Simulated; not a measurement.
The gradient vanishes at this geometry of [Si(Me)Cl3]+.

```xyz
8

C     -1.1423    -0.2226     0.0397
Si     0.9953     0.1940    -0.0346
Cl     1.4422    -0.4095    -1.8835
Cl     1.0160     2.1640     0.2835
Cl     1.6639    -0.9511     1.4568
H     -1.1292    -1.2953    -0.1343
H     -1.3624     0.1129     1.0497
H     -1.4835     0.4078    -0.7772
```
Charge +1, spin multiplicity 2.

Q: Minimum or saddle, according to B3LYP (VWN5)/def2-TZVP, unrestricted as run?

A: Minimum. Harmonic wavenumbers (cm⁻¹): 129, 129, 171, 186, 186, 226, 321, 439, 542, 543, 658, 658 (the lowest ones). At this point <S²> = 0.75.
